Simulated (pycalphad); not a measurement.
Computed with pycalphad from the COST 507 light-alloy database (1999), at 1 atm. The database dates from 1999; later assessments differ in places, in temperatures and in the compounds included. The system is extrapolated from its subsystems; higher-order compounds may be missing. Phase fractions are per mole of atoms.

**Question.** Give the equilibrium state of Al-16.26Cr-13.52Cu (wt.%) at 770 K.

**Answer.** AL13CR2, fraction 0.750, with 22.9 Cr, no Cu wt.%; ALCU_THETA, fraction 0.209, with no Cr, 52.8 Cu wt.%; FCC_A1, fraction 0.041, with 0.15 Cr, 3.6 Cu wt.%.

**Question.** Give the equilibrium state of Al-16.26Cr-13.52Cu (wt.%) at 1010 K.

**Answer.** AL11CR2, fraction 0.645, with 25.9 Cr, no Cu wt.%; LIQUID, fraction 0.355, with 0.34 Cr, 35.7 Cu wt.%.

Database names, with the compositions (at.%) that they take in these runs: AL11CR2: Al 85 Cr 15; AL13CR2: Al 87 Cr 13; ALCU_THETA: Al 67 Cu 32. FCC_A1 is fcc. An entry "none" or "no" means that the model of the phase leaves that element out.
